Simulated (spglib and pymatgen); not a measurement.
SiHg$_{4}$Se$_{6}$: one structure

Consider the following.

```xyz
22
Lattice="6.6125 -3.8117 0.0000 6.6125 3.8117 0.0000 -4.5222 0.0000 12.3844" Properties=species:S:1:pos:R:3 pbc="T T T"
Si     6.0219     2.0492     4.9166
Si     3.7608    -2.0492    11.1088
Hg     5.5523    -1.5201     3.8268
Hg     3.2912     1.5201    10.0190
Hg     1.3287    -0.3888     1.9171
Hg    -0.9325     0.3888     8.1093
Hg     0.1619    -0.8584    11.8705
Hg     2.4230     0.8584     5.6783
Hg    10.2521    -0.7204     1.7635
Hg     7.9910     0.7204     7.9557
Se     5.9590     1.9516     9.5112
Se     8.2201    -1.9516     3.3190
Se    -1.7781     0.0793     5.5321
Se    -4.0392    -0.0793    11.7243
Se    -0.6477     1.8647    11.7082
Se     1.6134    -1.8647     5.5160
Se     5.9212     1.7412     2.6428
Se     3.6601    -1.7412     8.8350
Se     3.7487    -1.8502     1.8304
Se     1.4876     1.8502     8.0226
Se     5.0629     0.1906     5.9024
Se     2.8018    -0.1906    12.0946
```

Task: Determine the space group and list the independent atoms.

Result: Monoclinic, point group m, Pearson symbol mS44; the primitive cell holds 22 atoms. Sites, in one of the equivalent choices of origin:

Space group Cc (No. 9); a = 13.225 Å, b = 7.623 Å, c = 13.184 Å, α = γ = 90.00°, β = 110.06°

```csv
atom,site,symmetry,x,y,z
Si,4a,1,0.4089,0.7312,0.1030
Hg,4a,1,0.4745,0.1994,0.1910
Hg,4a,1,0.3466,0.5510,0.3452
Hg,4a,1,0.1600,0.3874,0.0415
Hg,4a,1,0.1761,0.0945,0.3576
Se,4a,1,0.2868,0.2560,0.2320
Se,4a,1,0.4817,0.4896,0.0533
Se,4a,1,0.2257,0.7446,0.0546
Se,4a,1,0.4793,0.2284,0.7866
Se,4a,1,0.1660,0.7427,0.3522
Se,4a,1,0.4542,0.0250,0.5234
```

Structure: Materials Project mp-18230, relaxed with DFT. (spglib and pymatgen; tolerance 0.01 Å.)
